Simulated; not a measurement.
**Relaxing random alloy of the zinc-blende GaP-InP line, x = 0.375 (64 atoms)**

Aim: bring random alloy of the zinc-blende GaP-InP line, x = 0.375 (64 atoms) to a nearby minimum of the energy and see what moves.

Calculated with an electronic-structure code; Kohn-Sham DFT, PBE, PAW (set soft_2), plane waves.

This is a report of a sequence of runs, with most program output left out.

## 1. Starting point

The cell holds 64 atoms: 20 Ga, 32 P and 12 In. Its edges and angles: a = 11.357 Å, b = 11.357 Å, c = 11.357 Å, α = 90.0°, β = 90.0°, γ = 90.0°. It derives from GaP (zinc-blende GaP-InP) and InP, repeated 2×2×2. Zinc-blende GaP-InP: 64 atoms, 12 of 32 Ga sites given to In at random, cell and internal coordinates interpolated linearly between the end members (Vegard's rule); not relaxed, displaced by a Gaussian of 0.02 Å. Lattice constants are starting values near those of PBE.

Limits known from the start: The host structure and its lattice constant were typed by rule, without a check against the phase diagram. Only the Γ point is sampled in the main run, in a cell whose shortest periodic width is 11 Å.

## 2. Single point at the start

The forces at the start show how far the geometry lies from a minimum of this functional.

The input, input.yaml:

```yaml
crystal:
  lattice:
    - [11.3575, 0.0, 0.0]
    - [0.0, 11.3575, 0.0]
    - [0.0, 0.0, 11.3575]
  atoms:
    - { symbol: Ga, position: [0.00286, 0.99892, 0.99907] }
    - { symbol: P, position: [0.12311, 0.12652, 0.12095] }
    - { symbol: In, position: [0.00307, 0.24866, 0.25056] }
    - { symbol: P, position: [0.12456, 0.37757, 0.37137] }
    - { symbol: In, position: [0.24943, 0.99932, 0.252] }
    - { symbol: P, position: [0.37306, 0.1247, 0.37345] }
    - { symbol: Ga, position: [0.25007, 0.25103, 0.99806] }
    - { symbol: P, position: [0.37702, 0.37659, 0.12588] }
[... 52 atom lines left out ...]
    - { symbol: Ga, position: [0.74776, 0.50055, 0.75089] }
    - { symbol: P, position: [0.87728, 0.62481, 0.87391] }
    - { symbol: Ga, position: [0.75099, 0.75042, 0.50049] }
    - { symbol: P, position: [0.87487, 0.87704, 0.62565] }
kpoints:
  mp_grid: { grid: [1, 1, 1] }
hamiltonian:
  xc: pbe
scf:
  occupations: { method: fermi_dirac, width: 0.025 }
output:
  forces: true
```

Started as:

```bash
$ dft run input.yaml --threads 4 --pin off --max-ram 8192MiB --backend cpu --events-out ev --progress --plain --runs-dir out
```

The job ended after 7.3 s (4 threads of Intel Xeon 6975P-C (Granite Rapids), shared host; peak memory 1.9 GiB; 24 s of CPU time).

Numbers from this run:

```yaml
free_energy: -167029.9689 eV
free_energy_per_atom: -2609.8433 eV/atom
scf_cycles: 8
r_m_s_force_component: 0.6642 eV/Å
longest_force: 2.476 eV/Å
fermi_energy: 7.171 eV
```

The r.m.s. force component of 0.66 eV/Å sets the starting point.

Length of the force by element:

| element | coordination | atoms | mean length of the force (eV/Å) | spread | least | most |
| --- | --- | --- | --- | --- | --- | --- |
| Ga | all | 20 | 0.239 | 0.111 | 0.0893 | 0.478 |
| In | all | 12 | 0.524 | 0.225 | 0.187 | 1.08 |
| P | all | 32 | 1.49 | 0.500 | 0.160 | 2.48 |

## 3. Cell and atoms relaxed

The cell is relaxed with the atoms, since the starting lattice needn't suit this functional.

input.yaml, as its differences from that of step 2:

```diff
@@ -15 +15,5 @@
   forces: true
+relax:
+  f_tol: 0.04
+  max_steps: 150
+  cell: {}
```

Wall time 29 s (4 threads); peak memory 1.9 GiB.

Step by step:

```
step  energy less that of the first step (eV)  largest force component (eV/Å)  pressure (GPa)  volume (Å³)
   1                                   0.0000                          2.2666            1.21      1465.04
   2                                  -3.5784                          0.2413           -0.85      1484.66
   3                                  -3.6958                          0.0207           -0.15      1469.11
   4                                  -3.6988                          0.0048            0.00      1465.87
  5*                                  -3.6988                          0.0048            0.00      1465.87
```

Relaxation steps marked * repeat the geometry before them on a plane-wave basis chosen anew for their cell, so energy and pressure can jump there.

| cell as run | before | after | change |
| --- | --- | --- | --- |
| a (Å) | 11.357 | 11.360 | +0.0 % |
| b (Å) | 11.357 | 11.360 | +0.0 % |
| c (Å) | 11.357 | 11.359 | +0.0 % |
| α (°) | 90.00 | 89.99 | -0.0 % |
| β (°) | 90.00 | 89.98 | -0.0 % |
| γ (°) | 90.00 | 90.05 | +0.1 % |
| volume (Å³/atom) | 22.89 | 22.90 | +0.1 % |

The atoms that moved most (Å, as changes of fractional coordinates times the final cell):

| atom | dx | dy | dz | length |
| --- | --- | --- | --- | --- |
| P24 | 0.216 | 0.041 | 0.048 | 0.225 |
| P4 | -0.005 | 0.004 | 0.206 | 0.206 |
| P6 | 0.008 | 0.193 | -0.008 | 0.194 |
| P58 | 0.081 | -0.156 | -0.080 | 0.193 |
| P62 | -0.132 | 0.091 | -0.084 | 0.181 |
| P16 | 0.117 | -0.063 | -0.117 | 0.177 |
| P60 | 0.015 | -0.001 | 0.172 | 0.173 |
| P52 | -0.012 | -0.170 | 0.017 | 0.172 |

The relaxation changed the energy by -57.8 meV/atom, and atoms moved by 0.12 Å r.m.s., 0.23 Å at most.

## 4. Local order after relaxation

Bonds before and after, by the cutoffs listed below:

| pair | bonds before | bonds after | mean before (Å) | mean after (Å) | spread before (Å) | spread after (Å) |
| --- | --- | --- | --- | --- | --- | --- |
| P-Ga | 80 | 80 | 2.461 | 2.406 | 0.024 | 0.017 |
| P-In | 48 | 48 | 2.457 | 2.555 | 0.030 | 0.013 |

Density 4.26 g/cm³, 22.90 Å³ an atom.

g(r), total and by pair (bins of 0.2 Å):

```
r (Å)  total   P-P  P-Ga   P-In  Ga-Ga  Ga-In  In-In
 2.30   1.51  0.00  4.84   0.00   0.00   0.00   0.00
 2.50   4.53  0.00  7.75  11.20   0.00   0.00   0.00
 2.70   0.00  0.00  0.00   0.00   0.00   0.00   0.00
 2.90   0.00  0.00  0.00   0.00   0.00   0.00   0.00
 3.10   0.00  0.00  0.00   0.00   0.00   0.00   0.00
 3.30   0.00  0.00  0.00   0.00   0.00   0.00   0.00
 3.50   0.00  0.00  0.00   0.00   0.00   0.00   0.00
 3.70   0.02  0.08  0.00   0.00   0.00   0.00   0.00
 3.90   3.16  7.01  0.00   0.00   8.02   4.97   1.02
 4.10   3.18  4.76  0.00   0.00   5.20   9.40  10.79
 4.30   0.43  1.71  0.00   0.00   0.00   0.00   0.00
 4.50   0.85  0.00  1.71   1.70   0.00   0.00   0.00
 4.70   3.17  0.00  6.17   6.66   0.00   0.00   0.00
 4.90   0.90  0.00  1.96   1.55   0.00   0.00   0.00
 5.10   0.00  0.00  0.00   0.00   0.00   0.00   0.00
 5.30   0.00  0.00  0.00   0.00   0.00   0.00   0.00
 5.50   0.40  0.93  0.00   0.00   0.75   0.47   1.04
 5.70   1.17  2.00  0.00   0.00   2.69   2.71   2.48
 5.90   0.19  0.47  0.18   0.00   0.00   0.14   0.00
 6.10   1.65  0.00  3.38   3.16   0.00   0.00   0.00
 6.30   1.10  0.00  2.08   2.42   0.00   0.00   0.00
 6.50   0.05  0.00  0.09   0.11   0.00   0.00   0.00
 6.70   0.23  0.93  0.00   0.00   0.00   0.00   0.00
 6.90   3.02  4.85  0.00   0.00   6.55   7.65   7.58
 7.10   1.28  3.06  0.11   0.15   2.11   2.01   0.49
 7.30   1.47  0.22  2.62   3.18   0.00   0.00   0.00
 7.50   1.20  0.00  2.60   2.04   0.00   0.00   0.00
 7.70   0.06  0.23  0.02   0.00   0.00   0.00   0.00
```

Bonds by pair of elements; cutoffs follow the first minimum of g(r), held within bounds set by covalent radii, and pairs that aren't listed don't count as bonded:

```csv
pair A-B,cutoff (Å),bonds,mean length (Å),spread (Å),shortest (Å),B about A,A about B
P-Ga,2.83,80,2.41,0.017,2.37,2.5,4
P-In,2.98,48,2.56,0.013,2.54,1.5,4
```

How many atoms have how many bonded neighbours:

```
element  mean   4
     Ga     4  20
     In     4  12
      P     4  32
```

Bond angles, per cent of each kind in bins of 5°:

```
angle (°)  P-Ga-P  Ga-P-In  Ga-P-Ga  P-In-P  In-P-In
  100–105     5.8      5.2      0.0     0.0     37.5
  105–110    51.7     61.5     20.8    56.9     62.5
  110–115    42.5     33.3     76.4    43.1      0.0
  115–120     0.0      0.0      2.8     0.0      0.0
```

Bond angles (no mean is given where the spread exceeds 20°):

```
  angle  count  mean (°)  spread (°)
 P-Ga-P    120       110         2.3
Ga-P-In     96       109         2.4
Ga-P-Ga     72       112         2.1
 P-In-P     72       109         2.3
In-P-In     24       106           2
```

Rings of the network by King's shortest-path rule, up to 12 atoms, one path for each pair of neighbours; H, halogens, alkali and alkaline-earth atoms are left out, and the last column divides by all other atoms, bonded or not:

```csv
ring size (atoms),rings,per network atom
6,126,1.97
```

For some of the pairs, g(r) has its first main peak near 3.94 Å (P-P), 2.41 Å (P-Ga), 2.55 Å (P-In), 3.98 Å (Ga-Ga), 4.03 Å (Ga-In) and 4.06 Å (In-In). Counting bonds as in the table, all Ga atoms have 4, all In atoms have 4 and all P atoms have 4 bonded neighbours. The P-Ga-P angle averages 110° with a spread of 2°. All rings counted have 6 atoms.

## 5. Single point at the relaxed geometry

The electronic structure is read at the final geometry, in a run of its own.

The input, input.yaml:

```yaml
crystal:
  lattice:
    - [11.35986, -0.00463, 0.00217]
    - [-0.00463, 11.35978, 0.00124]
    - [0.00217, 0.00124, 11.35933]
  atoms:
    - { symbol: Ga, position: [0.99785, 0.00017, 0.99682] }
    - { symbol: P, position: [0.12625, 0.12354, 0.11054] }
    - { symbol: In, position: [0.00067, 0.24976, 0.25006] }
    - { symbol: P, position: [0.1241, 0.37791, 0.38952] }
    [... 54 atom lines left out ...]
    - { symbol: In, position: [0.50474, 0.74572, 0.75018] }
    - { symbol: P, position: [0.62583, 0.87615, 0.8896] }
    - { symbol: Ga, position: [0.75074, 0.50076, 0.74954] }
    - { symbol: P, position: [0.86566, 0.63285, 0.86655] }
    - { symbol: Ga, position: [0.75422, 0.74224, 0.49702] }
    - { symbol: P, position: [0.87732, 0.86896, 0.61727] }
kpoints:
  mp_grid: { grid: [1, 1, 1] }
hamiltonian:
  xc: pbe
scf:
  occupations: { method: fermi_dirac, width: 0.025 }
output:
  forces: true
  stress: true
  populations: true
  dos:
    method: { smearing: { sigma: 0.08 } }
    de: 0.05
    projected: { site_lists: { Ga: [Ga], In: [In], P: [P] } }
  eigenvalues: true
  write_density: true
  write_potential: true
  volumetric_format: npy
```

Wall time 10 s (4 threads); peak memory 1.9 GiB; 38 s of CPU time.

Numbers from this run:

| Item | Value |
| --- | --- |
| free energy | -167033.6677 eV |
| free energy per atom | -2609.9011 eV/atom |
| SCF cycles | 8 |
| pressure | 0.0008463 GPa |
| r.m.s. force component | 0.00186 eV/Å |
| longest force | 0.00604 eV/Å |
| Fermi energy | 7.148 eV |
| gap (highest filled to lowest empty level) | 0.9499 eV |
| spilling of the projection | 0.002509 |

Löwdin charges by element (they lack the spilled electrons, 0.023 e an atom on average):

```
element  coordination  atoms  mean charge (e)  spread   least     most
     Ga           all     20           0.0816  0.0045  0.0674   0.0866
     In           all     12            0.321  0.0072   0.310    0.331
      P           all     32           -0.126  0.0516  -0.217  -0.0367
```

Charge against the make-up of the first shell:

```
Ga neighbours of P  atoms  mean charge (e)
                 1      5           -0.216
                 2      9           -0.155
                 3     15           -0.096
                 4      3           -0.037
```

States in the cell by windows of 1 eV, zero at the Fermi level; the larger projections on atomic orbitals stand beside the total:

```
from (eV)  to (eV)  total   P p  Ga p  In p   P s  Ga s  In s
      -14      -13    0.0   0.0   0.0   0.0   0.0   0.0   0.0
      -13      -12    2.0   0.0   0.0   0.0   1.1   0.6   0.3
      -12      -11   12.0   0.5   1.7   1.0   5.7   2.2   0.7
      -11      -10   32.0   1.1   4.9   2.5  17.1   3.6   1.7
      -10       -9   18.0   0.0   3.5   1.8  11.9   0.0   0.0
       -9       -8    0.0   0.0   0.0   0.0   0.0   0.0   0.0
       -8       -7    0.6   0.2   0.0   0.0   0.0   0.3   0.0
       -7       -6   24.5  11.0   1.2   0.6   0.4   7.8   3.4
       -6       -5   24.9  10.8   1.8   0.8   2.8   4.6   3.8
       -5       -4    8.7   4.1   0.4   0.1   1.6   1.6   0.8
       -4       -3   52.6  31.2  11.6   5.6   1.1   0.9   1.5
       -3       -2   23.8  16.5   5.0   2.0   0.0   0.0   0.0
       -2       -1   50.9  38.4   6.4   5.3   0.0   0.0   0.0
       -1        0    6.0   5.3   0.2   0.3   0.0   0.0   0.0
        0        1    8.1   0.6   1.0   0.5   2.5   2.4   0.8
        1        2   25.5   5.0   5.5   3.5   2.7   3.2   2.8
        2        3   35.6   8.7   6.6   4.2   5.0   4.0   3.3
        3        4   24.1   8.1   5.0   4.5   0.2   1.9   1.4
```

Between -16 and -14 eV lie 320 more states.

The levels nearest the highest filled one (over half full), pooled over k-points and spins:

| level less the highest filled one (eV) | occupation |
| --- | --- |
| -0.812 | 2 |
| -0.808 | 2 |
| -0.793 | 2 |
| -0.0256 | 2 |
| -0.0186 | 2 |
| 0 | 2 |
| 0.950 | 0 |
| 1.30 | 0 |
| 1.32 | 0 |
| 1.35 | 0 |
| 1.57 | 0 |
| 1.68 | 0 |

Valence density in the ac plane at fractional y = 0.000, with atoms of Ga and In within 0.2 Å of it. It is the smooth field of the valence electrons, not physical close to the nuclei.

Ten steps, logarithmic in the rise over the least value, from '_' (0 e/Å³) to '@' (33 e/Å³), each cell a mean:
```
%%++::____________________..::**##++::..__________________..--##
--::..______________________....::....____________________....::
________________________________________________________________
____________........________________________....::....__________
__________..--==++--..____________________..::==++==::..________
__________::++####++--..__________________..==**##**==..________
__________::==****++::..__________________..--****++--..________
__________..::----::..____________________....::--::..__________
________________________________________________________________
....________________________........__________________________..
++--..____________________..--====--..____________________..::==
@@##::..__________________::++####**--..__________________..==%%
%%++::____________________..==****++::..__________________..--**
::....____________________..::----::..____________________....::
________________________________________________________________
____________........__________________________........__________
__________..--==++==::..__________________..::====--::..________
__________::==**##**--..__________________..==**##**--..________
__________..==****++--..__________________..==**##++--..________
__________..::----::..____________________..::------..__________
______________________________________________....______________
....________________________........__________________________..
==::..____________________..::==++--..____________________..::--
@@**::..__________________..--%%@@##::..__________________..==%%
```
Columns run along a (11.4 Å), rows up along c (11.4 Å). Atoms in or near the plane, at fractional coordinates: Ga at (0.00, 0.00), In at (0.25, 0.25), Ga at (0.00, 0.50), In at (0.25, 0.75), Ga at (0.50, 0.00), In at (0.75, 0.25), In at (0.50, 0.50), In at (0.75, 0.75).

Electrostatic potential energy in the ac plane at fractional y = 0.000, with atoms of Ga and In within 0.2 Å of it. With pseudopotentials it is smooth inside the atoms' cores, unlike the true potential.

Ten even steps from '0' (-35 eV) to '9' (11 eV), each cell a mean:
```
44689999999998544458999999999744
56899999999999766689999999999875
89999999999999999999999999999998
99999987778999999999998767899999
99999741136899999999984112589999
99998510004899999999961000279999
99998610015899999999973000389999
99999863357999999999987445799999
99999998889999999999999889999999
78999999999999877889999999999988
45789999999997421368999999999864
44589999999986100038999999999744
44589999999986100048999999999754
56899999999998533479999999999876
99999999999999888899999999999999
99999987778999999999998778899999
99999741126899999999985213689999
99998610003799999999861000379999
99999620004899999999862000389999
99999864357999999999986334789999
99999998889999999999998888999999
88999999999999887889999999999988
45799999999998644468999999999864
44589999999997444458999999999744
```
Columns run along a (11.4 Å; values clipped at the 3rd and 97th percentile), rows up along c (11.4 Å). Atoms in or near the plane, at fractional coordinates: Ga at (0.00, 0.00), In at (0.25, 0.25), Ga at (0.00, 0.50), In at (0.25, 0.75), Ga at (0.50, 0.00), In at (0.75, 0.25), In at (0.50, 0.50), In at (0.75, 0.75).

Mean Löwdin charges: Ga +0.08, In +0.32, P -0.13 e. Charges this small depend on the projection, at times even in sign. The charge on P changes by +0.059 e for each Ga neighbour that takes the place of another kind, on average.

The surroundings of Ga7, picked at random, nearest first, numbered as they follow in the input and with coordinates relative to it.

| atom | x | y | z | distance (Å) | bonds | Löwdin charge (e) |
| --- | --- | --- | --- | --- | --- | --- |
| Ga7 | 0.00 | 0.00 | 0.00 | 0.00 | 4 | 0.08 |
| P14 | 1.46 | -1.34 | -1.33 | 2.39 | 4 | -0.10 |
| P12 | -1.46 | 1.32 | -1.37 | 2.40 | 4 | -0.15 |
| P2 | -1.46 | -1.40 | 1.29 | 2.40 | 4 | -0.16 |
| P8 | 1.42 | 1.41 | 1.37 | 2.42 | 4 | -0.09 |
| In13 | -0.10 | -2.76 | -2.81 | 3.93 | 4 | 0.31 |
| Ga43 | 2.80 | 0.08 | -2.76 | 3.93 | 4 | 0.08 |
| Ga33 | 2.83 | -2.75 | 0.08 | 3.95 | 4 | 0.08 |
| Ga35 | 2.78 | 0.10 | 2.82 | 3.96 | 4 | 0.08 |
| Ga11 | -2.88 | 0.04 | -2.79 | 4.02 | 4 | 0.08 |
| In5 | -0.05 | -2.80 | 2.88 | 4.02 | 4 | 0.31 |
| Ga49 | 2.85 | 2.83 | 0.05 | 4.02 | 4 | 0.09 |
| In29 | -0.05 | 2.84 | -2.85 | 4.02 | 4 | 0.31 |
| Ga1 | -2.92 | -2.80 | 0.00 | 4.05 | 4 | 0.08 |
| In3 | -2.89 | 0.03 | 2.88 | 4.07 | 4 | 0.33 |
| In21 | -0.01 | 2.88 | 2.92 | 4.10 | 4 | 0.31 |
| In17 | -2.97 | 2.88 | 0.01 | 4.14 | 4 | 0.33 |

The column of bonds counts only the pairs P-Ga within 2.83 Å, P-In within 2.98 Å; other neighbours, such as metal atoms beside each other in a compound, aren't counted, and periodic images can show an atom twice.

## 6. K-mesh 2×2×2

A denser mesh tests the sampling of the Brillouin zone.

input.yaml, as its differences from that of step 5:

```diff
@@ -8,3 +8,3 @@
 kpoints:
-  mp_grid: { grid: [1, 1, 1] }
+  mp_grid: { grid: [2, 2, 2] }
 hamiltonian:
@@ -22,4 +22 @@
   eigenvalues: true
-  write_density: true
-  write_potential: true
-  volumetric_format: npy
```

Wall time 91 s (4 threads); peak memory 6.3 GiB; 5.4 min of CPU time.

The program notes that it cut back its work space to fit the memory limit.

Geometry and reference: those of the single point at the relaxed geometry.

Forces differ from those of the single point at the relaxed geometry by 11 meV/Å r.m.s.; the energy by -68 meV/atom, the pressure by -0.21 GPa and the gap by +0.014 eV. It took 91 s and 8 cycles; the reference's time can't be set against it, since the two runs asked for unlike analyses.

(Part 1 of 2 ends here.)

[Logs are printed without paths, hosts, clocks, repeated set-up lines and the standing remarks that a program may print on its own settings, such as how far it seeks lower states.]

[Hosts, paths, dates, database ids (printed as entryN), source tags and the programs' standing remarks are cut or masked in the printed files.]
